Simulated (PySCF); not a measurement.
Gas-phase reaction: InH3 + 2 Cl ⇌ InHCl2 + H2

Computed with PySCF (xtb for GFN2) and rigid-rotor harmonic-oscillator thermochemistry at 1 bar. † marks an energy on the PBE0/def2-TZVP geometry and frequencies; other levels use their own. MP2 and CCSD(T) freeze the core. Open shells (unrestricted): Cl (multiplicity 2, electronic degeneracy 6); the rest are closed-shell singlets. GFN2 has no spin-polarisation term. Spin-orbit splitting is ignored; it lowers the true energy and changes the entropy of Cl. In: scalar-relativistic def2 core potential, no spin-orbit coupling. InH3, InHCl2: computed as isolated molecules; such fragments, hydroxides, amides, oligomers or adducts are transient or little studied in the gas. MP2 isn't extrapolated to the basis-set limit; its ΔH°(298 K) is -615.3 kJ in def2-SVP and -662.5 kJ in def2-TZVPP. CCSD(T) isn't extrapolated to the basis-set limit; its ΔH°(298 K) is -583.6 kJ in def2-SVP and -619.6 kJ in def2-TZVPP. The harmonic model lacks anharmonicity and excited electronic states, which grow with temperature; levels with a mode under 35 cm⁻¹ are left out. Soft modes under 120 cm⁻¹ make the harmonic entropy rough for InHCl2.

```
level              ΔE electronic, kJ  ΔH°(298 K), kJ  ΔS°(298 K), J/K  ΔG°(2500 K), kJ
-----------------  -----------------  --------------  ---------------  ---------------
CCSD(T)/def2-SVP†               -588            -584             -122             -281
GFN2-xTB                        -647            -644             -117             -352
HF/def2-TZVP†                   -497            -493             -122             -190
MP2/def2-TZVPP†                 -667            -662             -122             -360
PBE/def2-TZVP†                  -654            -649             -122             -347
```
ΔH° is lowest at MP2/def2-TZVPP† and highest at HF/def2-TZVP†. No reference value is set beside these.
